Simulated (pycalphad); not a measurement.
CALPHAD calculation (pycalphad, COST 507 light-alloy database (1999)), 1 atm. These are 1990s assessments: newer ones move some temperatures and phases. Amounts are mole fractions of atoms. Kinetics are ignored, which matters at the lower temperatures.

Q: Give the equilibrium state of Al-17.9W (wt.%) at 1175 K.

A: 
```
T = 1175.00 K, P = 101325 Pa, N = 1 mol of atoms
G = -57164 J/mol, H = 33263 J/mol, S = 76.96 J/(mol K)  (SER reference)
chemical potentials (J/mol): Al -56049, W -91999
phase             fraction      x(Al)       x(W)
LIQUID              0.8583     0.9969     0.0031
AL4W                0.1417     0.8000     0.2000
```

Q: Give the equilibrium state of Al-17.9W (wt.%) at 500 K.

A: 
```
T = 500.00 K, P = 101325 Pa, N = 1 mol of atoms
G = -17432 J/mol, H = 3255 J/mol, S = 41.37 J/(mol K)  (SER reference)
chemical potentials (J/mol): Al -15579, W -75360
phase             fraction      x(Al)       x(W)
FCC_A1              0.5970     1.0000   8.48e-07
AL12W               0.4030     0.9231     0.0769
```

Database names, with the compositions (at.%) that they take in these runs: AL4W: Al 80 W 20; AL12W: Al 92 W 8. FCC_A1 is fcc.
